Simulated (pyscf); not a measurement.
A first-order saddle from PySCF, ωB97X-D3(BJ)/def2-SVP:

```xyz
15

Si    -2.8607     0.3550    -0.2042
O     -1.3488     0.9007    -0.5797
Sn     0.5168    -0.2556    -1.2711
H     -3.2932    -0.6522    -1.2203
H     -2.8938    -0.3062     1.1405
H     -3.8508     1.4724    -0.1887
H      2.1779    -0.6558    -0.9868
H     -0.3642    -1.6672    -0.8745
H      0.3482     0.3890    -2.8316
C      1.3384     1.1157     1.4410
O      0.7485     1.3333     0.1784
H      0.7038     0.4823     2.0885
H      1.5048     2.0811     1.9461
H      2.3141     0.6178     1.3140
H     -0.4064     1.3764     0.0688
```
Charge 0, spin multiplicity 1.

Surface: singlet, charge 0. Lowest wavenumbers (cm⁻¹): 705i, 32, 47, 78, 107.

**Question.** Which two sides does it connect, and which bonds change?

**Answer.** H₃Si–O–SnH₃ + methanol (H₃C–OH) ⇌ silanol (HO–SiH₃) + H₃C–O–SnH₃, a four-centre exchange read from left to right: O–Sn, H–O broken and H–O, O–Sn formed. At ωB97M-D3(BJ)/def2-TZVP it lies +8.9 kcal/mol from the left side and +4.0 kcal/mol from the right (each side as separated species at their lowest minima found). On the reactant side the descent ends in a bound adduct (not fully relaxed), 8.5 kcal/mol under the separated species and 16.5 kcal/mol under the saddle at ωB97X-D3(BJ)/def2-TZVP. On the product side the descent ends in a bound adduct, 9.4 kcal/mol under the separated species and 11.7 kcal/mol under the saddle at ωB97X-D3(BJ)/def2-TZVP. H₃C–O–SnH₃ lies 19.9 kcal/mol over its isomer H₃C–SnH₂–OH (electronic energy, ωB97M-D3(BJ)/def2-TZVP). One saddle was located; it need not be the lowest between these sides. Elements past Kr carry the def2 core potentials, without spin-orbit coupling.
